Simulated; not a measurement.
**Convergence test for Ca2TiO4 (I4/mmm, 7 atoms in the cell)**

```
Ca2TiO4
1.0
   -1.88471     1.88471     5.85877
    1.88471    -1.88471     5.85877
    1.88471     1.88471    -5.85877
Ca Ti O
2 1 4
Direct
  0.35328   0.35328   0.00000
  0.64672   0.64672   0.00000
  0.00000   0.00000   0.00000
  0.00000   0.50000   0.50000
  0.50000   0.00000   0.50000
  0.16602   0.16602   0.00000
  0.83398   0.83398   0.00000
```

Computed with HSE06, default PAW files made with PBE (plane waves).

The starting cell comes from a database of computed structures (which also holds hypothetical and non-ambient phases and stackings), without a prior relaxation at this level. Its lattice was rescaled by a random factor within 2.5 % of one. In the base run, with a pressure of about 6 GPa the cell is away from its equilibrium volume at this level. The program's pressure includes its estimate of the finite-basis (Pulay) stress.

Held fixed: basis.ecutwfc = 420 eV; hamiltonian.xc = hse06; hamiltonian.pseudopotentials = {kind: paw} (the program's default PAW files); scf.occupations.method = fixed.

ΔF is the free energy per atom less that of the last row (6 6 6).

```json
[
 {"kpoints.mp_grid.grid": "2 2 2", "ΔF (meV/atom)": "58.1", "pressure (GPa)": "6.97", "largest force (eV/Å)": "0.185", "gap on the mesh (eV)": "3.468", "k-points": "4", "iterations": "19", "rough core time (s)": "20"},
 {"kpoints.mp_grid.grid": "3 3 3", "ΔF (meV/atom)": "7.1", "pressure (GPa)": "6.19", "largest force (eV/Å)": "0.096", "gap on the mesh (eV)": "3.747", "k-points": "6", "iterations": "18", "rough core time (s)": "20"},
 {"kpoints.mp_grid.grid": "4 4 4", "ΔF (meV/atom)": "1.24", "pressure (GPa)": "6.10", "largest force (eV/Å)": "0.091", "gap on the mesh (eV)": "3.543", "k-points": "13", "iterations": "18", "rough core time (s)": "50"},
 {"kpoints.mp_grid.grid": "6 6 6", "ΔF (meV/atom)": "0.00", "pressure (GPa)": "6.09", "largest force (eV/Å)": "0.089", "gap on the mesh (eV)": "3.549", "k-points": "30", "iterations": "18", "rough core time (s)": "200"}
]
```

Pressure within 0.05 GPa of the last row: from kpoints.mp_grid.grid = 4 4 4 on; the one before it is off by 0.11 GPa. Only the last setting checks this, so the series should go further.

Energy within 10 meV/atom of the last row: from kpoints.mp_grid.grid = 3 3 3 on; the one before it is off by 58 meV/atom.

The gap is read on the k-point mesh of the run and can differ from the gap over the whole zone at this level.

Keys are those of the program.
